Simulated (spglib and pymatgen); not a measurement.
```cif
data_Co16La64Mg16
_chemical_formula_sum 'La64 Mg16 Co16'
_space_group_name_H-M_alt 'F-43m'
_space_group_IT_number 216
_space_group_name_Hall 'F -4 2 3'
_cell_length_a 14.17861
_cell_length_b 14.17861
_cell_length_c 14.17861
_cell_angle_alpha 90.000
_cell_angle_beta 90.000
_cell_angle_gamma 90.000
loop_
_atom_site_label
_atom_site_type_symbol
_atom_site_symmetry_multiplicity
_atom_site_Wyckoff_symbol
_atom_site_fract_x
_atom_site_fract_y
_atom_site_fract_z
_atom_site_occupancy
La1 La 24 f 0.00000 0.00000 0.19073 1
La2 La 24 g 0.25000 0.25000 0.56228 1
La3 La 16 e 0.40661 0.40661 0.40661 1
Mg1 Mg 16 e 0.17212 0.17212 0.17212 1
Co1 Co 16 e 0.60993 0.60993 0.60993 1
```

### Question
Which lines does a powder of this crystal give with Cu Kα radiation (λ = 1.54184 Å)?

### Answer
Simulated powder pattern, Cu Kα, λ = 1.54184 Å (kinematic, ideal powder, no thermal factors, no anomalous dispersion; the 30 strongest lines at most, above 1 %, up to 2θ = 90°):

| 2θ (°) | d (Å) | I/Imax (%) | hkl |
|---|---|---|---|
| 10.81 | 8.186 | 19 | (111) |
| 12.49 | 7.089 | 6.3 | (200) |
| 17.69 | 5.013 | 2.2 | (220) |
| 25.12 | 3.545 | 7.0 | (400) |
| 27.42 | 3.253 | 53 | (331) |
| 28.15 | 3.170 | 2.5 | (420) |
| 30.90 | 2.894 | 65 | (422) |
| 32.82 | 2.729 | 100 | (511)+(333) |
| 35.83 | 2.506 | 32 | (440) |
| 37.53 | 2.397 | 5.2 | (531) |
| 38.08 | 2.363 | 5.9 | (600)+(442) |
| 40.23 | 2.242 | 2.1 | (620) |
| 41.78 | 2.162 | 6.4 | (533) |
| 45.70 | 1.985 | 11 | (551)+(711) |
| 46.17 | 1.966 | 5.1 | (640) |
| 49.37 | 1.846 | 11 | (731)+(553) |
| 52.85 | 1.732 | 19 | (733) |
| 54.95 | 1.671 | 58 | (822)+(660) |
| 56.18 | 1.637 | 15 | (555)+(751) |
| 62.49 | 1.486 | 5.0 | (931) |
| 64.38 | 1.447 | 2.2 | (844) |
| 65.50 | 1.425 | 12 | (755)+(933) |
| 67.35 | 1.390 | 11 | (10 2 0)+(862) |
| 68.45 | 1.371 | 12 | (951)+(773) |
| 78.70 | 1.216 | 3.2 | (10 6 0)+(866) |
| 79.74 | 1.203 | 10 | (973)+(11 3 3) |
| 81.46 | 1.182 | 10 | (884)+(12 0 0) |
| 82.48 | 1.169 | 17 | (11 5 1)+(777) |
| 84.19 | 1.150 | 17 | (10 6 4)+(12 2 2) |
| 89.62 | 1.094 | 3.1 | (10 8 2) |

The structure is the DFT-relaxed one (GGA, GGA+U or r2SCAN) of Materials Project entry mp-569582. Analysis: spglib and pymatgen, 0.01 Å.
